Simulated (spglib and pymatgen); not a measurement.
Space group Cmcm (No. 63); a = 10.4159 Å, b = 8.2852 Å, c = 10.5502 Å, α = β = γ = 90.00°

| atom | site | symmetry | x | y | z |
|---|---|---|---|---|---|
| Sm | 4c | m2m | 0.0000 | 0.6253 | 0.2500 |
| Sm | 8e | 2.. | 0.2020 | 0.0000 | 0.0000 |
| Tl | 4c | m2m | 0.0000 | 0.0027 | 0.2500 |
| Tl | 8f | m.. | 0.0000 | 0.3058 | 0.0498 |
| Tl | 8g | ..m | 0.2263 | 0.2850 | 0.2500 |

### Question
Generate every atomic position in the conventional cell.

### Answer
32 atoms, in fractional coordinates:

```
atom       x       y       z
----  ------  ------  ------
Sm    0.0000  0.3747  0.7500
Sm    0.0000  0.6253  0.2500
Sm    0.5000  0.1253  0.2500
Sm    0.5000  0.8747  0.7500
Sm    0.2020  0.0000  0.0000
Sm    0.2020  0.0000  0.5000
Sm    0.2980  0.5000  0.0000
Sm    0.2980  0.5000  0.5000
Sm    0.7020  0.5000  0.0000
Sm    0.7020  0.5000  0.5000
Sm    0.7980  0.0000  0.0000
Sm    0.7980  0.0000  0.5000
Tl    0.0000  0.0027  0.2500
Tl    0.0000  0.9973  0.7500
Tl    0.5000  0.4973  0.7500
Tl    0.5000  0.5027  0.2500
Tl    0.0000  0.3058  0.0498
Tl    0.0000  0.3058  0.4502
Tl    0.0000  0.6942  0.5498
Tl    0.0000  0.6942  0.9502
Tl    0.5000  0.1942  0.5498
Tl    0.5000  0.1942  0.9502
Tl    0.5000  0.8058  0.0498
Tl    0.5000  0.8058  0.4502
Tl    0.2263  0.2850  0.2500
Tl    0.2263  0.7150  0.7500
Tl    0.2737  0.2150  0.7500
Tl    0.2737  0.7850  0.2500
Tl    0.7263  0.2150  0.7500
Tl    0.7263  0.7850  0.2500
Tl    0.7737  0.2850  0.2500
Tl    0.7737  0.7150  0.7500
```

Structure: Materials Project mp-1106334, relaxed with DFT. By spglib and pymatgen, symprec 0.01 Å.
